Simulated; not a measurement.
A set of related cells and their Bader charge of H.

Cell A: a cell of composition Ti32HN31, 5.35 g/cm³, lattice held at the given values, so it may be under stress; metallic (partly filled levels) with PBE; spin state with PBE: run without spin, k-point mesh 3×3×3.
```xyz
64
Lattice="8.4825 0.0000 0.0000 0.0000 8.4825 0.0000 0.0000 0.0000 8.4825" Properties=species:S:1:pos:R:3 pbc="T T T"
Ti     0.0069     0.0000     0.0000
N      2.1206     0.0000     0.0000
Ti    -0.0070     2.1136     2.1136
N      2.1206     2.1294     2.1294
Ti     2.1206     0.0000     2.1037
N     -0.0032     0.0000     2.1175
Ti     2.1206     2.1037     0.0000
N     -0.0032     2.1175     0.0000
Ti    -0.0170     0.0000     4.2412
N      2.1206     0.0000     4.2412
Ti    -0.0070     2.1136     6.3689
N      2.1206     2.1294     6.3531
Ti     2.1206     0.0000     6.3788
N     -0.0032     0.0000     6.3650
Ti     2.1206     2.0219     4.2412
N      0.0088     2.1294     4.2412
Ti    -0.0170     4.2412     0.0000
N      2.1206     4.2412     0.0000
Ti    -0.0070     6.3689     2.1136
N      2.1206     6.3531     2.1294
Ti     2.1206     4.2412     2.0219
N      0.0088     4.2412     2.1294
Ti     2.1206     6.3788     0.0000
N     -0.0032     6.3650     0.0000
Ti    -0.0988     4.2412     4.2412
H      2.1206     4.2412     4.2412
Ti    -0.0070     6.3689     6.3689
N      2.1206     6.3531     6.3531
Ti     2.1206     4.2412     6.4606
N      0.0088     4.2412     6.3531
Ti     2.1206     6.4606     4.2412
N      0.0088     6.3531     4.2412
Ti     4.2343     0.0000     0.0000
N      6.3619     0.0000     0.0000
Ti     4.2483     2.1136     2.1136
N      6.3619     2.1175     2.1175
Ti     6.3619     0.0000     2.1275
N      4.2444     0.0000     2.1175
Ti     6.3619     2.1275     0.0000
N      4.2444     2.1175     0.0000
Ti     4.2582     0.0000     4.2412
N      6.3619     0.0000     4.2412
Ti     4.2483     2.1136     6.3689
N      6.3619     2.1175     6.3650
Ti     6.3619     0.0000     6.3550
N      4.2444     0.0000     6.3650
Ti     6.3619     2.1037     4.2412
N      4.2324     2.1294     4.2412
Ti     4.2582     4.2412     0.0000
N      6.3619     4.2412     0.0000
Ti     4.2483     6.3689     2.1136
N      6.3619     6.3650     2.1175
Ti     6.3619     4.2412     2.1037
N      4.2324     4.2412     2.1294
Ti     6.3619     6.3550     0.0000
N      4.2444     6.3650     0.0000
Ti     4.3400     4.2412     4.2412
N      6.3619     4.2412     4.2412
Ti     4.2483     6.3689     6.3689
N      6.3619     6.3650     6.3650
Ti     6.3619     4.2412     6.3788
N      4.2324     4.2412     6.3531
Ti     6.3619     6.3788     4.2412
N      4.2324     6.3531     4.2412
```

Cell B: a cell of composition Ti32HN32, 5.39 g/cm³, lattice held at the given values, so it may be under stress; metallic (partly filled levels) with PBE; spin state with PBE: no moments, k-point mesh 3×3×3.
```xyz
65
Lattice="8.4825 0.0000 0.0000 0.0000 8.4825 0.0000 0.0000 0.0000 8.4825" Properties=species:S:1:pos:R:3 pbc="T T T"
Ti     0.0020    -0.0001    -0.0001
N      2.1208     0.0002     0.0002
Ti     0.0020     2.1207     2.1207
N      2.1208     2.1204     2.1204
Ti     2.1251     0.0045     2.1162
N      0.0025     0.0040     2.1166
Ti     2.1251     2.1162     0.0045
N      0.0025     2.1166     0.0040
Ti     0.0039     0.0086     4.2373
N      2.1247     0.0040     4.2388
Ti     0.0039     2.1120     6.3658
N      2.1247     2.1166     6.3643
Ti     2.1205    -0.0001     6.3639
N      0.0013    -0.0060     6.3632
Ti     2.1205     2.1207     4.2393
N      0.0013     2.1266     4.2399
Ti     0.0039     4.2373     0.0086
N      2.1247     4.2388     0.0040
Ti     0.0039     6.3658     2.1120
N      2.1247     6.3643     2.1166
Ti     2.1205     4.2393     2.1207
N      0.0013     4.2399     2.1266
Ti     2.1205     6.3639    -0.0001
N      0.0013     6.3632    -0.0060
Ti    -0.0029     4.2441     4.2441
N      2.1147     4.2399     4.2399
Ti    -0.0029     6.3590     6.3590
N      2.1147     6.3632     6.3632
Ti     2.1292     4.2373     6.3658
N      0.0583     4.1829     6.4202
Ti     2.1292     6.3658     4.2373
N      0.0583     6.4202     4.1829
Ti     4.2368     0.0045     0.0045
N      6.3594     0.0040     0.0040
Ti     4.2368     2.1162     2.1162
N      6.3594     2.1166     2.1166
Ti     6.3599    -0.0001     2.1207
N      4.2410     0.0002     2.1204
Ti     6.3599     2.1207    -0.0001
N      4.2410     2.1204     0.0002
Ti     4.2413    -0.0001     4.2393
N      6.3605    -0.0060     4.2399
Ti     4.2413     2.1207     6.3639
N      6.3605     2.1266     6.3632
Ti     6.3580     0.0086     6.3658
N      4.2372     0.0040     6.3643
Ti     6.3580     2.1120     4.2373
N      4.2372     2.1166     4.2388
Ti     4.2413     4.2393    -0.0001
N      6.3605     4.2399    -0.0060
Ti     4.2413     6.3639     2.1207
N      6.3605     6.3632     2.1266
Ti     6.3580     4.2373     2.1120
N      4.2372     4.2388     2.1166
Ti     6.3580     6.3658     0.0086
N      4.2372     6.3643     0.0040
Ti     4.2327     4.2373     4.2373
N      6.3036     4.1829     4.1829
Ti     4.2327     6.3658     6.3658
N      6.3036     6.4202     6.4202
Ti     6.3648     4.2441     6.3590
N      4.2472     4.2399     6.3632
Ti     6.3648     6.3590     4.2441
N      4.2472     6.3632     4.2399
H      7.4222     5.3016     5.3016
```

All numbers come from an electronic-structure code, plane waves with PAW, its PAW set soft_1, cutoff 420 eV. The structures are at rest with PBE, within the held lattices. Neutral cells; Fermi-Dirac smearing of at most 0.05 eV in the solids, energies taken to zero width. Larger cells are relaxed from a start prepared with the learned potential CHGNet, on a coarser mesh till forces fall under 0.03 eV/Å, which some starts already meet. Cells are local rest points, mostly with their start's symmetry. No correction for cell size. A dispersion term ran beside these levels; it doesn't touch the electrons. Electrons of density maxima off the nuclei are shared among the atoms. Mean over the atoms, with the range where they differ; positive means electrons lost.

Question: What does PBE give for the Bader charge of H of each cell (e)?

Answer: 
```
cell    PBE
----  -----
A     -0.78
B     -0.29
```

With PBE the value of B exceeds that of A by 0.49 e.
